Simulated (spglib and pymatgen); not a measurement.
## Hf₃Zn₃N: one structure

A powder of Hf₃Zn₃N is cubic.

Simulated powder pattern, Cu Kα1, λ = 1.54056 Å (kinematic, ideal powder, no thermal factors, no anomalous dispersion; the 18 strongest lines at most, above 1 %, up to 2θ = 90°):

```tsv
2θ (°)	I/Imax (%)
12.85	11
29.96	12
32.72	27
36.91	54
39.24	100
42.88	19
45.62	3.6
48.24	4.6
50.76	2.2
54.96	13
59.51	6.0
63.86	11
66.50	49
68.06	11
74.62	3.8
80.02	19
82.44	5.7
83.89	4.4
```

Question: What lattice and cell parameters give these lines?

Answer: Centring F, a = 11.921 Å, b = 11.921 Å, c = 11.921 Å, α = 90.00°, β = 90.00°, γ = 90.00°. Lines: 12.85° (111), 29.96° (400), 32.72° (331), 36.91° (422), 39.24° (511)+(333), 42.88° (440), 45.62° (442), 48.24° (620), 50.76° (622), 54.96° (551)+(711), 59.51° (731)+(553), 63.86° (733), 66.50° (822)+(660), 68.06° (555)+(751), 74.62° (664), 80.02° (933)+(755), 82.44° (10 2 0)+(862), 83.89° (773)+(951). The structure behind the pattern has space group Fd-3m, origin choice 1 (No. 227); the lines alone need not fix it.

Coordinates from mp-722913 of the Materials Project (computed, not measured). By spglib and pymatgen, symprec 0.01 Å.
